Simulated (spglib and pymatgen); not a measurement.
Space group R-3m, hexagonal axes (No. 166); a = b = 4.918 Å, c = 13.267 Å, α = β = 90.00°, γ = 120.00°

```json
[
 {"atom": "Tb", "site": "6c", "symmetry": "3m", "x": "0.0000", "y": "0.0000", "z": "0.1192"},
 {"atom": "Co", "site": "9e", "symmetry": ".2/m", "x": "0.0000", "y": "0.5000", "z": "0.0000"},
 {"atom": "Ni", "site": "3b", "symmetry": "-3m", "x": "0.0000", "y": "0.0000", "z": "0.5000"}
]
```

**Question.** What layers does a cut along (012) meet, and what is the surface unit cell?

**Answer.** Surface mesh 4.918 Å × 5.255 Å, angle 90.0°, area 25.85 Å². The stacking repeats (up to a lateral shift) every 3.584 Å. Layers (atoms within 0.1 Å grouped), per mesh:

```json
[
 {"layer": "1", "height (Å)": "0.00", "atoms": "Tb", "gap to next (Å)": "0.85"},
 {"layer": "2", "height (Å)": "0.85", "atoms": "Co Ni", "gap to next (Å)": "0.85"},
 {"layer": "3", "height (Å)": "1.71", "atoms": "Tb", "gap to next (Å)": "0.94"},
 {"layer": "4", "height (Å)": "2.65", "atoms": "Co2", "gap to next (Å)": "0.94"}
]
```

The structure is the DFT-relaxed one (GGA, GGA+U or r2SCAN) of Materials Project entry mp-1217693. Analysis: spglib and pymatgen, 0.01 Å.
